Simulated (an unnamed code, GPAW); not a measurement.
# Cutoff, mesh and smearing for Al2SeTe bilayer, AB

Wanted: a convergence study on the slab Al2SeTe bilayer, AB. Where a layer proves gapped, the work function hangs on where the smearing puts the Fermi level, and the band edges take its place.

Calculated with GPAW 26.7.0 and the unnamed code; unnamed-code plane waves; layer without images along its normal, relaxation of atoms and in-plane cell, with D3(BJ) dispersion, in the first sound run; inputs show where later runs differ.

Report form: the programs' logs are mostly left out.

### 1. The starting structure

The cell holds 8 atoms: 2 Te, 4 Al and 2 Se. Its edges and angles: a = 3.947 Å, b = 3.947 Å, c = 28.371 Å, α = 90.0°, β = 90.0°, γ = 120.0°. Regions: layer 1: Al2SeTe, 4 atoms (1 Te, 2 Al and 1 Se); layer 2: Al2SeTe, 4 atoms (1 Te, 2 Al and 1 Se). Vacuum lies along c.

### 2. Relaxation

The atoms are relaxed first, since the surface dipole, and with it the work function, follows the positions of the outer layers.

input.yaml

```yaml
crystal:
  lattice:
    - [3.9468, 0.0, 0.0]
    - [-1.9734, 3.4180290637, 0.0]
    - [0.0, 0.0, 28.3710329588]
  atoms:
    - { symbol: Te, position: [0.3333333333, 0.6666666667, 0.2819777486] }
    - { symbol: Al, position: [0.0, 0.0, 0.3275543229] }
    - { symbol: Al, position: [0.0, 0.0, 0.4128525918] }
    - { symbol: Se, position: [0.3333333333, 0.6666666667, 0.4436044502] }
    - { symbol: Te, position: [0.6666666667, 0.3333333333, 0.5563955498] }
    - { symbol: Al, position: [0.3333333333, 0.6666666667, 0.601972124] }
    - { symbol: Al, position: [0.3333333333, 0.6666666667, 0.687270393] }
    - { symbol: Se, position: [0.6666666667, 0.3333333333, 0.7180222514] }
  periodic: [true, true, false]
kpoints:
  mp_grid: { grid: [9, 9, 1] }
hamiltonian:
  xc: pbe
  dispersion: d3bj
scf:
  occupations: { method: fermi_dirac, width: 0.05 }
relax:
  f_tol: 0.01
  max_steps: 90
  cell: {}
```

On the command line:

```
dft run input.yaml --threads 4 --pin off --max-ram 8192MiB --backend cpu --events-out ev --progress --plain --runs-dir out
```

The job ended after 63 s (4 threads of Arm Neoverse V1, shared host; peak memory 1.2 GiB; 4 min of CPU time).

The steps of the relaxation:

| step | energy less that of the first step (eV) | largest force component (eV/Å) | volume (Å³) |
| --- | --- | --- | --- |
| 1 | 0.0000 | 1.1236 | 654.85 |
| 2 | -0.3317 | 0.3590 | 651.29 |
| 3 | -0.3913 | 0.1952 | 648.92 |
| 4 | -0.4045 | 0.0554 | 644.30 |
| 5 | -0.4075 | 0.0201 | 640.49 |
| 6 | -0.4076 | 0.0100 | 639.98 |
| 7* | -0.4069 | 0.0100 | 639.98 |

Relaxation steps marked * repeat the geometry before them on a plane-wave basis chosen anew for their cell, so energy and pressure can jump there.

Forces are held to the 6 operations that the run works with; a distortion that breaks them can't arise in this run.

| cell as run | before | after | change |
| --- | --- | --- | --- |
| a (Å) | 3.947 | 3.902 | -1.1 % |
| b (Å) | 3.947 | 3.902 | -1.1 % |

The atoms that moved most (Å, along periodic axes as changes of fractional coordinates times the final cell, across vacuum about the mean position):

| atom | dx | dy | dz | length |
| --- | --- | --- | --- | --- |
| Se8 | 0.000 | 0.000 | 0.519 | 0.519 |
| Te1 | 0.000 | 0.000 | -0.445 | 0.445 |
| Al2 | 0.000 | 0.000 | -0.371 | 0.371 |
| Al7 | 0.000 | 0.000 | 0.298 | 0.298 |
| Al3 | 0.000 | 0.000 | -0.237 | 0.237 |
| Al6 | 0.000 | 0.000 | 0.163 | 0.163 |
| Te5 | 0.000 | 0.000 | 0.089 | 0.089 |
| Se4 | 0.000 | 0.000 | -0.016 | 0.016 |

Final coordinates:

```cif
data_structure
_symmetry_space_group_name_H-M 'P 1'
_symmetry_Int_Tables_number 1
_cell_length_a 3.9017
_cell_length_b 3.9017
_cell_length_c 48.5421
_cell_angle_alpha 90.000
_cell_angle_beta 90.000
_cell_angle_gamma 120.000
_cell_volume 639.98
loop_
_atom_site_label
_atom_site_type_symbol
_atom_site_fract_x
_atom_site_fract_y
_atom_site_fract_z
_atom_site_occupancy
Te1 Te 0.33333 0.66667 0.15564 1
Al2 Al 0.00000 0.00000 0.18380 1
Al3 Al 0.00000 0.00000 0.23642 1
Se4 Se 0.33333 0.66667 0.25893 1
Te5 Te 0.66667 0.33333 0.32703 1
Al6 Al 0.33333 0.66667 0.35518 1
Al7 Al 0.33333 0.66667 0.40782 1
Se8 Se 0.66667 0.33333 0.43036 1
```

This step gave:

```yaml
free_energy: -27054.2473 eV
gap_by_band_count: 1.379 eV
symmetry_operations: 6
```

The relaxation lowered the energy of the cell by 0.407 eV.

### 3. Plane waves, PBE

With the geometry fixed, the planar mean of the potential gives the vacuum level on each side.

This step: GPAW, PAW setups; slab in vacuum (GPAW 26.7.0).

The cell differs from the one that the last finished run ended in (c 48.542 → 29.335 Å).

run.py

```python
import json
import numpy as np
from ase import Atoms
from gpaw import GPAW, PW

slab = Atoms(
    ['Te', 'Al', 'Al', 'Se', 'Te', 'Al', 'Al', 'Se'],
    positions=[
        [-0.00000, 2.25268, 8.00000],
        [0.00000, 0.00000, 9.36684],
        [0.00000, 0.00000, 11.92138],
        [-0.00000, 2.25268, 13.01400],
        [1.95087, 1.12634, 16.31962],
        [-0.00000, 2.25268, 17.68627],
        [-0.00000, 2.25268, 20.24158],
        [1.95087, 1.12634, 21.33544]],
    cell=[[3.90175, -0.0, -0.0], [-1.95087, 3.37901, 0.0], [-0.0, 0.0, 29.3354]],
    pbc=[True, True, False])

slab.calc = GPAW(mode=PW(400), xc='PBE', kpts={'size': (9, 9, 1), 'gamma': True},
                 occupations={'name': 'fermi-dirac', 'width': 0.05}, nbands='140%',
                 convergence={'density': 1e-05}, maxiter=200,
                 poissonsolver={'dipolelayer': 'xy'},
                 symmetry={'tolerance': 1e-3}, txt='slab.txt')
result = {}
energy = slab.get_potential_energy()
fermi = slab.calc.get_fermi_level()
v = slab.calc.get_electrostatic_potential().mean((0, 1)) - fermi
n = slab.calc.get_pseudo_density().mean((0, 1))
L = slab.cell[2, 2]
z = np.arange(len(v)) * L / len(v)
low, high = slab.positions[:, 2].min(), slab.positions[:, 2].max()
below, above = np.interp([low - 5.8, high + 5.8], z, v)
slopes = [np.interp(x, z, np.gradient(v, z)) for x in (low - 5.8, high + 5.8)]
eps = np.array([[slab.calc.get_eigenvalues(k, s) for k in range(len(slab.calc.get_ibz_k_points()))]
                for s in range(slab.calc.get_number_of_spins())]) - fermi
top, bottom = eps[eps < 0].max(), eps[eps > 0].min()
dipole = slab.get_dipole_moment()[2]
print(f'energy {energy:.4f} eV, Fermi level {fermi:.4f} eV, dipole {dipole:.5f} e A')
print(f'potential 5.8 A off the faces, from the Fermi level: lower {below:.4f} eV, upper {above:.4f} eV')
print(f'slope of the potential there: lower {slopes[0]:.5f}, upper {slopes[1]:.5f} eV/A')
print(f'nearest levels on the mesh: {top:.4f} and {bottom:.4f} eV')
print('magnetic moment', round(slab.get_magnetic_moment(), 3))
result.update(energy=energy, fermi=fermi, dipole=dipole, below=below, above=above, slopes=slopes, edges=[top, bottom],
              z=z.tolist(), v=v.tolist(), n=n.tolist(), positions=slab.positions.tolist(),
              forces=slab.get_forces(apply_constraint=False).tolist(), moments=slab.get_magnetic_moments().tolist())
json.dump(result, open('result.json', 'w'))
```

On the command line:

```
OMP_NUM_THREADS=1 OPENBLAS_NUM_THREADS=1 python run.py
```

Numbers from this step:

```
dipole along the normal                    : -0.02104 e·Å
levels nearest the Fermi level on the mesh : -0.6927, 0.6905 eV from the Fermi level
upper work function                        : 4.682 eV
lower work function                        : 4.402 eV
upper ionisation energy                    : 5.374 eV
```

The electrostatic potential energy of an electron (without an applied field's), less the Fermi level, planar mean oscillates, so the rows of the table below give means over windows of 1 Å about each position, cut where the curve ends. Its maxima inside the range that stand out by 2 % of the span (Å: eV): 8.9: -6.57, 10.7: 1.99, 14.6: 3.72, 17.2: -6.42, 19.0: 2.14, 20.6: -8.22. Its minima: 8.1: -16.9, 9.3: -8.14, 13.0: -15.7, 16.3: -17.0, 17.6: -8.01, 20.3: -8.70, 21.3: -15.5.

The electrostatic potential energy of an electron (without an applied field's), less the Fermi level, planar mean by z; means over each step:

| z (Å) | electrostatic potential energy of an electron (without an applied field's), less the Fermi level, planar mean (eV) |
| --- | --- |
| 0 | 4.45 |
| 1 | 4.40 |
| 2 | 4.40 |
| 3 | 4.40 |
| 4 | 4.40 |
| 5 | 4.38 |
| 6 | 4.12 |
| 7 | 0.120 |
| 8 | -13.5 |
| 9 | -7.52 |
| 10 | -1.94 |
| 11 | 0.180 |
| 12 | -7.87 |
| 13 | -11.8 |
| 14 | 1.32 |
| 15 | 2.53 |
| 16 | -10.5 |
| 17 | -8.98 |
| 18 | -4.71 |
| 19 | 1.40 |
| 20 | -5.68 |
| 21 | -11.6 |
| 22 | -2.44 |
| 23 | 4.24 |
| 24 | 4.66 |
| 25 | 4.68 |
| 26 | 4.68 |
| 27 | 4.68 |
| 28 | 4.68 |
| 29 | 4.66 |

The pseudo valence density, planar mean oscillates, so the rows of the table below give means over windows of 1 Å about each position, cut where the curve ends. Its maxima inside the range that stand out by 2 % of the span (Å: e/Å³): 7.5: 0.251, 8.6: 0.328, 12.6: 0.363, 13.4: 0.294, 15.7: 0.243, 17.0: 0.321, 21.0: 0.361, 21.8: 0.286. Its minima: 8.0: 0.107, 10.7: 0.0910, 13.0: 0.189, 14.7: 0.0391, 16.3: 0.110, 18.9: 0.0911, 21.4: 0.184.

The pseudo valence density, planar mean by z; means over each step:

| z (Å) | pseudo valence density, planar mean (e/Å³) |
| --- | --- |
| 3 | 3.1e-6 |
| 4 | 4.8e-5 |
| 5 | 7.7e-4 |
| 6 | 0.0123 |
| 7 | 0.135 |
| 8 | 0.200 |
| 9 | 0.221 |
| 10 | 0.0999 |
| 11 | 0.0975 |
| 12 | 0.195 |
| 13 | 0.271 |
| 14 | 0.129 |
| 15 | 0.0808 |
| 16 | 0.190 |
| 17 | 0.260 |
| 18 | 0.113 |
| 19 | 0.0937 |
| 20 | 0.133 |
| 21 | 0.283 |
| 22 | 0.193 |
| 23 | 0.0221 |
| 24 | 0.00115 |
| 25 | 6.4e-5 |
| 26 | 3.9e-6 |

Force by atom:

| atom | x (eV/Å) | y (eV/Å) | z (eV/Å) | size |
| --- | --- | --- | --- | --- |
| Te1 | 0.000 | 0.000 | -0.117 | 0.117 |
| Al2 | 0.000 | 0.000 | -0.044 | 0.044 |
| Al3 | 0.000 | 0.000 | -0.010 | 0.010 |
| Se4 | 0.000 | 0.000 | 0.012 | 0.012 |
| Te5 | 0.000 | 0.000 | 0.007 | 0.007 |
| Al6 | 0.000 | 0.000 | -0.004 | 0.004 |
| Al7 | 0.000 | 0.000 | 0.045 | 0.045 |
| Se8 | 0.000 | 0.000 | 0.110 | 0.110 |

The layer is gapped, so the Fermi level lies somewhere inside the gap, set by smearing and numerics, and these work functions are no property of the material; the band edges below the vacuum level are. The potential is flat to 3.7e-5 eV/Å where it is read, so the vacuum is wide enough. The geometry is the other program's minimum (found with a dispersion term); here the largest force on a free atom is 0.12 eV/Å.

### 4. Cutoff 200

The cutoff limits how sharply the smooth valence waves can vary, which tells mostly near the atoms.

run.py, as its differences from that of step 3:

```diff
@@ -19,3 +19,3 @@
 
-slab.calc = GPAW(mode=PW(400), xc='PBE', kpts={'size': (9, 9, 1), 'gamma': True},
+slab.calc = GPAW(mode=PW(200), xc='PBE', kpts={'size': (9, 9, 1), 'gamma': True},
                  occupations={'name': 'fermi-dirac', 'width': 0.05}, nbands='140%',
```

The run finished. A setting was moved off its sound value on purpose, so it serves as a test and not as the result.

The fault put into the input: a cutoff under that of the base run: the energy of the cell lies 0.29 eV from the base value, and the gap on the mesh is 1.38 eV against 1.38 (ecut = 200).

The two runs compared:

| quantity | this run | sound run | difference |
| --- | --- | --- | --- |
| dipole along the normal (e·Å) | -0.022003 | -0.021042 | -9.6e-4 |
| upper work function (eV) | 4.6888 | 4.6817 | 0.00706 |
| lower work function (eV) | 4.3904 | 4.4017 | -0.0113 |
| upper ionisation energy (eV) | 5.3768 | 5.3745 | 0.00230 |

### 5. Cutoff 300

run.py, as its differences from that of step 4:

```diff
@@ -19,3 +19,3 @@
 
-slab.calc = GPAW(mode=PW(200), xc='PBE', kpts={'size': (9, 9, 1), 'gamma': True},
+slab.calc = GPAW(mode=PW(300), xc='PBE', kpts={'size': (9, 9, 1), 'gamma': True},
                  occupations={'name': 'fermi-dirac', 'width': 0.05}, nbands='140%',
```

The run finished. A setting was moved off its sound value on purpose, so it serves as a test and not as the result.

The fault put into the input: a cutoff under that of the base run: the energy of the cell lies 0.082 eV from the base value, and the gap on the mesh is 1.38 eV against 1.38 (ecut = 300).

Side by side:

| quantity | this run | sound run | difference |
| --- | --- | --- | --- |
| dipole along the normal (e·Å) | -0.021511 | -0.021042 | -4.7e-4 |
| upper work function (eV) | 4.6832 | 4.6817 | 0.00152 |
| lower work function (eV) | 4.3974 | 4.4017 | -0.00428 |
| upper ionisation energy (eV) | 5.3740 | 5.3745 | -4.3e-4 |

### 6. Cutoff 700: ecut = 700

run.py, as its differences from that of step 5:

```diff
@@ -19,3 +19,3 @@
 
-slab.calc = GPAW(mode=PW(300), xc='PBE', kpts={'size': (9, 9, 1), 'gamma': True},
+slab.calc = GPAW(mode=PW(700), xc='PBE', kpts={'size': (9, 9, 1), 'gamma': True},
                  occupations={'name': 'fermi-dirac', 'width': 0.05}, nbands='140%',
```

This step gave:

```
dipole along the normal                    : -0.02080 e·Å
levels nearest the Fermi level on the mesh : -0.6937, 0.6908 eV from the Fermi level
upper work function                        : 4.680 eV
lower work function                        : 4.403 eV
```

The electrostatic potential energy of an electron (without an applied field's), less the Fermi level, planar mean oscillates, so the rows of the table below give means over windows of 1 Å about each position, cut where the curve ends. Its maxima inside the range that stand out by 2 % of the span (Å: eV): 8.9: -6.53, 10.7: 2.00, 12.3: -8.39, 14.6: 3.72, 17.2: -6.43, 19.0: 2.13, 20.6: -8.22. Its minima: 8.0: -17.0, 9.3: -8.13, 12.1: -8.83, 13.0: -15.5, 16.4: -16.9, 17.6: -8.01, 20.4: -8.68, 21.3: -15.5.

Table of electrostatic potential energy of an electron (without an applied field's), less the Fermi level, planar mean by z; means over each step:

| z (Å) | electrostatic potential energy of an electron (without an applied field's), less the Fermi level, planar mean (eV) |
| --- | --- |
| 0 | 4.46 |
| 1 | 4.40 |
| 2 | 4.40 |
| 3 | 4.40 |
| 4 | 4.40 |
| 5 | 4.39 |
| 6 | 4.12 |
| 7 | 0.148 |
| 8 | -13.5 |
| 9 | -7.53 |
| 10 | -1.95 |
| 11 | 0.143 |
| 12 | -7.85 |
| 13 | -11.8 |
| 14 | 1.29 |
| 15 | 2.52 |
| 16 | -10.5 |
| 17 | -8.98 |
| 18 | -4.72 |
| 19 | 1.40 |
| 20 | -5.67 |
| 21 | -11.6 |
| 22 | -2.44 |
| 23 | 4.24 |
| 24 | 4.66 |
| 25 | 4.68 |
| 26 | 4.68 |
| 27 | 4.68 |
| 28 | 4.68 |
| 29 | 4.66 |

The pseudo valence density, planar mean oscillates, so the rows of the table below give means over windows of 1 Å about each position, cut where the curve ends. Its maxima inside the range that stand out by 2 % of the span (Å: e/Å³): 7.5: 0.253, 8.6: 0.324, 12.5: 0.361, 13.4: 0.293, 15.8: 0.253, 16.9: 0.324, 20.9: 0.360, 21.7: 0.291. Its minima: 8.0: 0.106, 10.6: 0.0910, 13.0: 0.184, 14.7: 0.0391, 16.3: 0.106, 18.9: 0.0909, 21.3: 0.184.

Pseudo valence density, planar mean against z; means over each step:

| z (Å) | pseudo valence density, planar mean (e/Å³) |
| --- | --- |
| 3 | 3.0e-6 |
| 4 | 4.7e-5 |
| 5 | 7.5e-4 |
| 6 | 0.0123 |
| 7 | 0.135 |
| 8 | 0.200 |
| 9 | 0.222 |
| 10 | 0.0997 |
| 11 | 0.0975 |
| 12 | 0.194 |
| 13 | 0.273 |
| 14 | 0.128 |
| 15 | 0.0804 |
| 16 | 0.188 |
| 17 | 0.263 |
| 18 | 0.112 |
| 19 | 0.0937 |
| 20 | 0.132 |
| 21 | 0.282 |
| 22 | 0.196 |
| 23 | 0.0211 |
| 24 | 0.00113 |
| 25 | 6.4e-5 |
| 26 | 3.9e-6 |

Force by atom:

| atom | x (eV/Å) | y (eV/Å) | z (eV/Å) | size |
| --- | --- | --- | --- | --- |
| Te1 | 0.000 | 0.000 | -0.115 | 0.115 |
| Al2 | 0.000 | 0.000 | -0.045 | 0.045 |
| Al3 | 0.000 | 0.000 | -0.011 | 0.011 |
| Se4 | 0.000 | 0.000 | 0.013 | 0.013 |
| Te5 | 0.000 | 0.000 | 0.008 | 0.008 |
| Al6 | 0.000 | 0.000 | -0.005 | 0.005 |
| Al7 | 0.000 | 0.000 | 0.044 | 0.044 |
| Se8 | 0.000 | 0.000 | 0.110 | 0.110 |

The highest filled level lies 0.694 eV under the Fermi level, so the ionisation energy from the upper face is 4.680 + 0.694 = 5.374 eV, against 5.374 eV in the base run.

### 7. K mesh 3×3

The mesh in the plane samples the bands: a metal's Fermi level needs it dense, and band edges must lie on it.

run.py, as its differences from that of step 6:

```diff
@@ -19,3 +19,3 @@
 
-slab.calc = GPAW(mode=PW(700), xc='PBE', kpts={'size': (9, 9, 1), 'gamma': True},
+slab.calc = GPAW(mode=PW(400), xc='PBE', kpts={'size': (3, 3, 1), 'gamma': True},
                  occupations={'name': 'fermi-dirac', 'width': 0.05}, nbands='140%',
```

The run finished with changed settings (kpts = [3, 3]); it serves as a test.

Side by side:

| quantity | this run | sound run | difference |
| --- | --- | --- | --- |
| dipole along the normal (e·Å) | -0.022867 | -0.021042 | -0.00182 |
| upper work function (eV) | 4.5677 | 4.6817 | -0.114 |
| lower work function (eV) | 4.2627 | 4.4017 | -0.139 |
| upper ionisation energy (eV) | 5.3311 | 5.3745 | -0.0433 |

The two runs differ clearly in the dipole along the normal: -0.0229 e·Å against -0.0210 e·Å.

### 8. K mesh 5×5

run.py, as its differences from that of step 7:

```diff
@@ -19,3 +19,3 @@
 
-slab.calc = GPAW(mode=PW(400), xc='PBE', kpts={'size': (3, 3, 1), 'gamma': True},
+slab.calc = GPAW(mode=PW(400), xc='PBE', kpts={'size': (5, 5, 1), 'gamma': True},
                  occupations={'name': 'fermi-dirac', 'width': 0.05}, nbands='140%',
```

The run finished with changed settings (kpts = [5, 5]); it serves as a test.

The two runs compared:

| quantity | this run | sound run | difference |
| --- | --- | --- | --- |
| dipole along the normal (e·Å) | -0.021503 | -0.021042 | -4.6e-4 |
| upper work function (eV) | 4.6663 | 4.6817 | -0.0154 |
| lower work function (eV) | 4.3800 | 4.4017 | -0.0217 |
| upper ionisation energy (eV) | 5.3675 | 5.3745 | -0.00696 |

### 9. K mesh 14×14: kpts = [14, 14]

run.py, as its differences from that of step 8:

```diff
@@ -19,3 +19,3 @@
 
-slab.calc = GPAW(mode=PW(400), xc='PBE', kpts={'size': (5, 5, 1), 'gamma': True},
+slab.calc = GPAW(mode=PW(400), xc='PBE', kpts={'size': (14, 14, 1), 'gamma': True},
                  occupations={'name': 'fermi-dirac', 'width': 0.05}, nbands='140%',
```

This step gave:

```yaml
dipole_along_the_normal: -0.02105 e·Å
levels_nearest_the_fermi_level_on_the_mesh: -0.6982, 0.6575 eV from the Fermi level
upper_work_function: 4.677 eV
lower_work_function: 4.397 eV
upper_ionisation_energy: 5.375 eV
```

The highest filled level lies 0.698 eV under the Fermi level, so the ionisation energy from the upper face is 4.677 + 0.698 = 5.375 eV, against 5.374 eV in the base run.

### 10. Scheme Marzari-Vanderbilt, smearing 0.2

Smearing changes the occupations near the Fermi level, and with them the level itself. Smearing helps the SCF of a metal converge, but it blurs occupations at band edges near the Fermi level.

run.py, as its differences from that of step 9:

```diff
@@ -19,4 +19,4 @@
 
-slab.calc = GPAW(mode=PW(400), xc='PBE', kpts={'size': (14, 14, 1), 'gamma': True},
-                 occupations={'name': 'fermi-dirac', 'width': 0.05}, nbands='140%',
+slab.calc = GPAW(mode=PW(400), xc='PBE', kpts={'size': (9, 9, 1), 'gamma': True},
+                 occupations={'name': 'marzari-vanderbilt', 'width': 0.2}, nbands='140%',
                  convergence={'density': 1e-05}, maxiter=200,
```

Numbers from this step:

* dipole along the normal: -0.01894 e·Å
* levels nearest the Fermi level on the mesh: -0.09944, 1.297 eV from the Fermi level
* upper work function: 5.270 eV
* lower work function: 5.019 eV

The highest filled level lies 0.0994 eV under the Fermi level, so the ionisation energy from the upper face is 5.270 + 0.0994 = 5.370 eV, against 5.374 eV in the base run.

### 11. The ladder

The series side by side:

| no. | run | upper work function (eV) | lower work function (eV) |
| --- | --- | --- | --- |
| 1 | pw | 4.682 | 4.402 |
| 2 | cutoff 700 | 4.680 | 4.403 |
| 3 | k mesh 14×14 | 4.677 | 4.397 |
| 4 | scheme Marzari-Vanderbilt, smearing 0.2 | 5.270 | 5.019 |

(Part 1 of 2 ends here.)

[Logs are printed without paths, hosts, clocks, repeated set-up lines and the standing remarks that a program may print on its own settings, such as how far it seeks lower states.]

[Hosts, paths, dates, database ids (printed as entryN), source tags and the programs' standing remarks are cut or masked in the printed files.]
